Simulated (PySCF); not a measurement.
Gas-phase reaction: SnHCl + HCl = SnCl2 + 2 H

Energies from PySCF, thermal terms from the rigid-rotor harmonic-oscillator model, ideal gas at 1 bar. † marks an energy on the PBE0/def2-TZVP geometry and frequencies; other levels use their own. CCSD(T) freezes the core. Open shells (unrestricted): H (multiplicity 2); the rest are closed-shell singlets. B3LYP is the form with VWN-RPA correlation. Sn: scalar-relativistic def2 core potential, no spin-orbit coupling. SnHCl: computed as isolated molecules; such fragments, hydroxides, amides, oligomers or adducts are transient or little studied in the gas. CCSD(T) isn't extrapolated to the basis-set limit.

```
level                ΔH°(298 K), kJ
-------------------  --------------
B3LYP/def2-TZVP†         (withheld)
BLYP/def2-TZVP†                 291
CCSD(T)/def2-SVP†        (withheld)
CCSD(T)/def2-TZVPP†             302
HF/def2-TZVP†                   204
PBE/def2-SVP             (withheld)
PBE0/def2-TZVP                  277
r2SCAN/def2-TZVP†        (withheld)
ωB97X-V/def2-TZVP†              290
```

Some entries are withheld; supply them.


- B3LYP/def2-TZVP†, ΔH°(298 K), kJ: 298
- CCSD(T)/def2-SVP†, ΔH°(298 K), kJ: 292
- PBE/def2-SVP, ΔH°(298 K), kJ: 267
- r2SCAN/def2-TZVP†, ΔH°(298 K), kJ: 279
